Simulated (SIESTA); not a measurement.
# Input and output of a self-consistent single point for Ti2Fe2H3 (P1, 7 atoms in the cell) (SIESTA)

Method of the run: GGA PBEsol, numerical atomic orbitals DZP, PseudoDojo PBEsol standard norm-conserving potentials (rewritten from UPF to PSML) in SIESTA.

This input was run:

```
# files in the folder: Ti.psml Fe.psml H.psml (PseudoDojo PBEsol standard)
SystemName  Ti2Fe2H3
SystemLabel ti2fe2h3

NumberOfAtoms                7
NumberOfSpecies              3
%block ChemicalSpeciesLabel
  1 22 Ti
  2 26 Fe
  3 1 H
%endblock ChemicalSpeciesLabel
LatticeConstant              4.467430 Ang
%block LatticeVectors
     1.000000000    0.000000000    0.000000000
     0.000000000    0.615951453    0.000000000
    -0.038154823    0.000000000    1.075445390
%endblock LatticeVectors
AtomicCoordinatesFormat      Ang
%block AtomicCoordinatesAndAtomicSpecies
     1.178236489    1.384860876    3.314579855  1
     3.547914382    1.386066129    1.466537777  1
     3.356578055    0.003186492    3.976156338  2
     1.293092327   -0.036691434    0.847216670  2
     2.101013501    1.413407219    0.265341656  3
     4.174239844    1.356694270    4.522358111  3
     2.354756663   -0.004086304    2.423435853  3
%endblock AtomicCoordinatesAndAtomicSpecies

XC.functional                GGA
XC.authors                   PBEsol
PAO.BasisSize                DZP
PAO.EnergyShift              0.005 Ry
MeshCutoff                   300 Ry
%block kgrid.MonkhorstPack
    5   0   0  0.0
    0   8   0  0.0
    0   0   5  0.0
%endblock kgrid.MonkhorstPack
OccupationFunction           MP
OccupationMPOrder            1
ElectronicTemperature        580.23 K

MaxSCFIterations             150
SCF.Mixer.Method             Pulay
SCF.Mixer.Weight             0.2
SCF.Mixer.History            6
SCF.DM.Tolerance             1.0E-04
Diag.ParallelOverK           true
WriteForces                  true
Charge.Mulliken              end
```

Output, abridged:

```
reinit: Reading from file input.fdf

reinit: System Name: Ti2Fe2H3
reinit: System Label: ti2fe2h3

coor:   Atomic-coordinates input format  =     Cartesian coordinates
coor:                                          (in Angstroms)

siesta: Atomic coordinates (Bohr) and species
siesta:      2.22654   2.61701   6.26365  1        1
siesta:      6.70459   2.61929   2.77135  1        2
siesta:      6.34301   0.00602   7.51385  2        3
siesta:      2.44359  -0.06934   1.60101  2        4
siesta:      3.97034   2.67095   0.50142  3        5
siesta:      7.88817   2.56378   8.54602  3        6
siesta:      4.44985  -0.00772   4.57963  3        7

siesta: System type = bulk

initatomlists: Number of atoms, orbitals, and projectors:      7    91    87

siesta: ******************** Simulation parameters ****************************
redata: Spin configuration                          = none
redata: Time-Reversal Symmetry                      = T
redata: Number of Atomic Species                    =        3
redata: Mesh Cutoff                                 =   300.0000 Ry
redata: Net charge of the system                    =     0.0000 |e|
redata: Min. number of SCF Iter                     =        0
redata: Max. number of SCF Iter                     =      150
redata: SCF convergence failure will abort job
redata: SCF mix quantity                            = Hamiltonian
redata: Mix DM or H after convergence               =   F
redata: Recompute H after scf cycle                 =   F
redata: Mix DM in first SCF step                    =   T
redata: No kicks to SCF
redata: DM Mixing Weight for Kicks                  =     0.5000
redata: Require Harris convergence for SCF          =   F
redata: Harris energy tolerance for SCF             =     0.000100 eV
redata: Require DM convergence for SCF              =   T
redata: DM tolerance for SCF                        =     0.000100
   [... lines left out ...]
diag: Used triangular part                          = Lower
diag: Absolute tolerance                            =  0.100E-15
diag: Orthogonalization factor                      =  0.100E-05
diag: Memory factor                                 =  1.0000

superc: Internal auxiliary supercell:     5 x     7 x     5  =     175
superc: Number of atoms, orbitals, and projectors:   1225  15925  15225

                        Single-point calculation

superc: Internal auxiliary supercell:     5 x     7 x     5  =     175
superc: Number of atoms, orbitals, and projectors:   1225  15925  15225

outcell: Unit cell vectors (Ang):
        4.467430    0.000000    0.000000
        0.000000    2.751720    0.000000
       -0.170454    0.000000    4.804477

outcell: Cell vector modules (Ang)   :    4.467430    2.751720    4.807500
outcell: Cell angles (23,13,12) (deg):     90.0000     92.0319     90.0000
outcell: Cell volume (Ang**3)        :     59.0620
new_DM -- step:     1
Initializing Density Matrix...

Attempting to read DM from file... Failed...
DM filled with atomic data:

InitMesh: MESH = 48 x 30 x 54 = 77760
InitMesh: Mesh cutoff (required, used) =   300.000   319.459 Ry

stepf: Methfessel-Paxton step function
       Using Hermite-Gauss polynomials of order  1
        iscf     Eharris(eV)        E_KS(eV)     FreeEng(eV)     dDmax    Ef(eV) dHmax(eV)
   scf:    1    -9964.716020   -10061.215104   -10061.214969  1.205822 -5.154141 23.869246
   scf:    2    -9819.782791   -10020.449665   -10020.450370  1.115880 -6.840487 31.203933
   scf:    3   -10102.932919   -10086.798475   -10086.798373  0.557201 -6.262203  5.449189
   scf:    4   -10013.048987   -10066.057352   -10066.057268  0.602187 -6.785475 25.530447
   scf:    5   -10084.243389   -10078.341801   -10078.341422  0.250165 -6.823459 12.086232
   scf:    6   -10079.404862   -10087.689377   -10087.688214  0.281473 -6.759470  3.857594
   [... 7 lines left out ...]
   scf:   14   -10088.837373   -10088.837373   -10088.836847  0.000184 -6.785881  0.006490
   scf:   15   -10088.837373   -10088.837373   -10088.836849  0.000126 -6.785937  0.004636
   scf:   16   -10088.837372   -10088.837373   -10088.836850  0.000100 -6.786068  0.003391
   scf:   17   -10088.837369   -10088.837371   -10088.836850  0.000134 -6.786267  0.000369
   scf:   18   -10088.837371   -10088.837371   -10088.836850  0.000008 -6.786280  0.000207
SCF Convergence by DM+H criterion
max |DM_out - DM_in|         :     0.0000076167
max |H_out - H_in|      (eV) :     0.0002065636
SCF cycle converged after 18 iterations

Using DM_out to compute the final energy and forces

siesta: E_KS(eV) =           -10088.8374

siesta: E_KS - E_eggbox =    -10088.8374

siesta: Atomic forces (eV/Ang):
     1   -0.120812   -0.056094    0.124937
     2    0.173407   -0.066505   -0.066084
     3    0.000402   -0.133413   -0.300524
     4    0.065868    0.417942    0.314910
     5   -0.105827   -0.297725   -0.111692
     6   -0.063348    0.105472    0.034429
     7    0.049625    0.025158    0.008058
   Tot   -0.000684   -0.005166    0.004034
   Max    0.417942
   Res    0.167660    sqrt( Sum f_i^2 / 3N )
   Max    0.417942    constrained

Stress tensor Voigt[x,y,z,yz,xz,xy] (kbar):       92.98       86.44      106.93       -9.82        4.79        4.85
(Free)E + p*V (eV/cell)   -10092.3555
Target enthalpy (eV/cell)   -10088.8369

siesta: Program's energy decomposition (eV):
siesta: Ebs     =     -2070.805663
siesta: Eions   =     14720.398290
siesta: Ena     =      1919.955186
siesta: Ekin    =      4456.147938
siesta: Enl     =      -369.421229
siesta: Eso     =         0.000000
siesta: Edftu   =         0.000000
siesta: DEna    =        82.146258
siesta: DUscf   =         2.112477
siesta: DUext   =         0.000000
siesta: Ex      =     -1362.375233
siesta: Ec      =       -97.004477
siesta: Exc     =     -1459.379710
siesta: Eharris =    -10088.837371
siesta: Etot    =    -10088.837371
siesta: FreeEng =    -10088.836850

siesta: Atomic forces (eV/Ang):
siesta:      1   -0.120812   -0.056094    0.124937
siesta:      2    0.173407   -0.066505   -0.066084
siesta:      3    0.000402   -0.133413   -0.300524
siesta:      4    0.065868    0.417942    0.314910
siesta:      5   -0.105827   -0.297725   -0.111692
siesta:      6   -0.063348    0.105472    0.034429
siesta:      7    0.049625    0.025158    0.008058
siesta: ----------------------------------------
siesta:    Tot   -0.000684   -0.005166    0.004034

siesta: Stress tensor (static) (eV/Ang**3):
   [... lines left out ...]
siesta: Cell volume =         59.061995 Ang**3
siesta:         -95.45024583        -88.73034842  kBar
   [... lines left out ...]

             -0.162  -0.038  -0.136
   2 11.912   1.914   0.212   0.194   1.958   1.958   1.957   0.296   0.287
              0.326   0.832   0.749   0.818   0.374   0.720  -0.186  -0.165

             -0.166  -0.032  -0.135

Species: Fe
Atom  Qatom  Qorb
               3s      4s      4s      3py     3pz     3px     4py     4pz
               4px     3dxy    3dyz    3dz2    3dxz    3dx2-y2 3dxy    3dyz
               3dz2    3dxz    3dx2-y2
   3 15.653   1.878   0.071   0.088   1.982   1.992   1.990   0.328   0.336
              0.342   1.553   1.550   1.449   1.404   1.313  -0.116  -0.113

             -0.113  -0.145  -0.137
   4 15.625   1.876   0.042   0.102   1.982   1.991   1.990   0.327   0.340
              0.341   1.553   1.533   1.463   1.374   1.306  -0.111  -0.102

             -0.111  -0.139  -0.133

Species: H
Atom  Qatom  Qorb
               1s      1s      2Ppy    2Ppz    2Ppx
   5  1.351   0.601   0.492   0.093   0.081   0.084
   6  1.322   0.585   0.477   0.091   0.086   0.084
   7  1.248   0.546   0.519   0.045   0.072   0.066

mulliken: Qtot =       59.000

Mulliken Atomic Populations:
Atom #   charge [q] valence [e]  Species
     1     0.109721   11.890279  Ti
     2     0.087707   11.912293  Ti
     3     0.347347   15.652653  Fe
     4     0.375459   15.624541  Fe
     5    -0.350756    1.350756  H
     6    -0.321838    1.321838  H
     7    -0.247640    1.247640  H
 Total    -0.000000
```

The run converged in 18 iterations.

The starting cell comes from a database of computed structures (which also holds hypothetical and non-ambient phases and stackings), without a prior relaxation at this level. Its atoms were displaced at random from the sites of space group no. 6. Spin polarisation is off. Values carry the incompleteness of an atom-centred basis. With a pressure of about -10 GPa the cell is away from its equilibrium volume at this level.

Cost on one core of a shared machine: roughly 2 min.
